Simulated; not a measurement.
Worked example: self-consistent single point of WSeS (P1, 6 atoms in the cell) in the unnamed code.

Method: HSE06 (plane waves, PAW; the unnamed code).

```
CELL_PARAMETERS angstrom
      3.24811     0.00000     0.00000
     -1.62406     2.81295     0.00000
      0.00000     0.00000    13.45876
ATOMIC_POSITIONS crystal
  W  0.31449 0.68452 0.26044
  W  0.65870 0.34309 0.74502
  Se 0.36210 0.67039 0.86826
  Se 0.66255 0.31031 0.12735
  S  0.67018 0.33099 0.36745
  S  0.33197 0.66071 0.63147
```

Reference input (self-consistent single point, DFT, HSE06, plane waves, default PAW files): basis.ecutwfc = 420 eV; kpoints.mp_grid.grid = 5 5 1; hamiltonian.xc = hse06; hamiltonian.pseudopotentials = {kind: paw}, with the files named one by one; scf.occupations.method = fixed. This run's input differs from it in these lines:

Input for the unnamed code:
```diff
@@ -16,3 +16,3 @@
 kpoints:
-  mp_grid: { grid: [5, 5, 1] }
+  mp_grid: { grid: [5, 5, 2] }
 hamiltonian:
```

Output (repeated stretches shortened):

```
   [... inner SCF lines left out ...]
SCF 1 stopped early in 7 iterations: F = -33515.586548 eV  dr2 = 1.96e-5
Functional: x = pbe(κ = 0.804, μ = 0.2195149727645171) + 0.25 (exact − pbe) at short range (hse, ω = 0.20786987370883472 Å⁻¹), c = pbe(β = 0.06672455060314922); HSE06 as pw.x's `hse` composes it (authors' and Libxc's form: `xc: wpbeh`)
Exchange kernel: α = 0.2500, screened, ω = 0.2079 Å⁻¹, Wigner–Seitz truncation, v(0) = 1037.0475 eV·Å³, q-mesh 5×5×2, nearest image of the exchange supercell L = 16.24 Å, pair-density grid 15×15×60, without the augmentation charges, whose exchange [...]
   [... lines left out ...]
hybrid outer 2: dexx = +1.107e-6 eV, tail = 3.92e-8 eV, Δε = 1.92e-3 eV (about 6.67e-5 eV left of the loop's levels), ΔF = 8.38e-3 eV/Å (tail 1.37e-3)
Exchange kernel: α = 0.2500, screened, ω = 0.2079 Å⁻¹, Wigner–Seitz truncation, v(0) = 1037.0475 eV·Å³, q-mesh 5×5×2, nearest image of the exchange supercell L = 16.24 Å, pair-density grid 15×15×60, without the augmentation charges, whose exchange [...]
SCF 4 converged in 2 iterations: F = -33521.564274 eV  dr2 = 2.65e-10
hybrid outer 3: dexx = +5.199e-10 eV, tail = 5.78e-10 eV, Δε = 7.41e-5 eV (about 1.56e-5 eV left of the loop's levels), ΔF = 3.12e-4 eV/Å (tail 2.53e-4)
solve of the band table under the exchange operator …
hybrid SCF converged: 3 outer / 20 inner (+7 warm-up), last move |dexx| = 5.20e-10 eV, tail = 5.78e-10 eV
Stability not checked (fock_operator)
Free energy (F): -33521.564274 eV
Frozen-core exchange: fock
Internal energy: -33521.564274 eV  (E = F + TS)
E sigma→0 (E₀):  -33521.564274 eV
Fermi energy:    10.861919 eV
--- Forces (eV/Å), atoms counted from 1 ---
   [... lines left out ...]
  atom   6  S     -0.54829616     0.43985709     0.13335303
--- Stress (GPa, compression-positive) ---
       -1.683056       0.222721      -2.374642
        0.222721      -0.961607      -1.023021
       -2.374642      -1.023021       1.326981
  P = ⅓ Tr σ = -0.4392 GPa (-4.392 kbar)
  The stress holds the Pulay correction. Without it, at fixed plane waves, as pw.x and ABINIT print it: P = -0.4777 GPa
```

The run converged, with 27 iterations in all over 4 SCF loops. Against the reference run the free energy drops by 2.2 meV/atom, the pressure hardly changes (-0.39 to -0.44 GPa), the largest force hardly changes (3.890 to 3.885 eV/Å) and the gap on the mesh hardly changes (1.450 to 1.449 eV).

The starting cell comes from a database of computed structures (which also holds hypothetical and non-ambient phases and stackings), without a prior relaxation at this level. Its atoms were displaced at random from the sites of space group no. 164. Spin-orbit coupling is off. Forces in this geometry exceed 1 eV/Å. The unnamed code's pressure includes its estimate of the finite-basis (Pulay) stress.

Cost on one core of a shared machine: roughly 9 min.
